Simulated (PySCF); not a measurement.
PySCF input file for Si(F)2(Br)(Me) (CH₃BrF₂Si), SMILES C[Si](F)(F)Br, PBE/pcSseg-1. Coordinates come from a r2SCAN-D4/def2-SVP optimisation.

```python
import numpy as np
from pyscf import gto, scf, dft
from pyscf.prop.nmr import rks as nmr

mol = gto.M(
    atom='''
    C    -1.58028488   -1.61509974   -0.00000000
    Si    0.06891628   -0.80441664   -0.00000000
    F     0.92741708   -1.24999119    1.28963761
    F     0.92741708   -1.24999118   -1.28963761
    Br   -0.06864058    1.39467878    0.00000000
    H    -2.15574212   -1.32550182    0.89224297
    H    -2.15574213   -1.32550182   -0.89224298
    H    -1.46272160   -2.71048093   -0.00000000
    ''',
    basis='pcSseg-1',
    charge=0,
    spin=0,
    max_memory=1600,
    verbose=3,
)
mf = dft.RKS(mol, xc='pbe')
mf.grids.level = 3
mf.conv_tol = 1e-10
mf.max_cycle = 100
mf.kernel()
n = nmr.NMR(mf)
n.verbose = 2
n.max_cycle_cphf = 60
sigma = n.kernel()
print('atom   isotropic/ppm   span/ppm')
for i, s in enumerate(sigma):
    w = np.linalg.eigvalsh((s + s.T) / 2)
    print(f'{mol.atom_symbol(i):2s}{i + 1:3d} {w.mean():14.3f} {w[2] - w[0]:11.3f}')
```

Program output:

```
converged SCF energy = -3102.36839324723
atom   isotropic/ppm   span/ppm
C   1        178.011      23.987
Si  2        329.450      68.718
F   3        270.080     138.289
F   4        270.080     138.289
Br  5       2445.599     742.172
H   6         30.570      10.196
H   7         30.570      10.196
H   8         30.562      12.357
```

Self-consistency was reached.

Cost: roughly 17 core-seconds.
